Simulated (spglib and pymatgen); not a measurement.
Simulated powder pattern, Fe Kα, λ = 1.93735 Å (kinematic, ideal powder, no thermal factors, no anomalous dispersion; the 14 strongest lines at most, above 1 %, up to 2θ = 90°):

```tsv
2θ (°)	I/Imax (%)
25.30	7.0
41.69	9.5
50.98	43
51.77	100
51.95	10
54.06	71
55.74	27
61.45	31
62.68	8.9
62.69	30
66.07	16
66.23	11
68.23	37
69.52	17
```

Q: To which candidate does the pattern belong?
(A) Eu(MnP)2, P-3m1 (No. 164), a = b = 3.9098 Å, c = 6.9139 Å, α = β = 90.00°, γ = 120.00°
(B) MnNiP, P-62m (No. 189), a = b = 5.8540 Å, c = 3.4640 Å, α = β = 90.00°, γ = 120.00°
(C) CoPO4, Cc (No. 9), a = 8.4522 Å, b = 5.2188 Å, c = 8.7583 Å, α = γ = 90.00°, β = 108.31°
(D) MnCoP, Pnma (No. 62), a = 5.9353 Å, b = 3.4541 Å, c = 6.6335 Å, α = β = γ = 90.00°

A: D, MnCoP, Pnma (No. 62), a = 5.9353 Å, b = 3.4541 Å, c = 6.6335 Å, α = β = γ = 90.00°

Other candidates: Eu(MnP)2, DFT-relaxed, Materials Project mp-21474; MnNiP, DFT-relaxed, Materials Project mp-975423; CoPO4, DFT-relaxed, Materials Project mp-849770.

Coordinates from mp-20249 of the Materials Project (computed, not measured). Worked out with spglib and pymatgen to 0.01 Å.
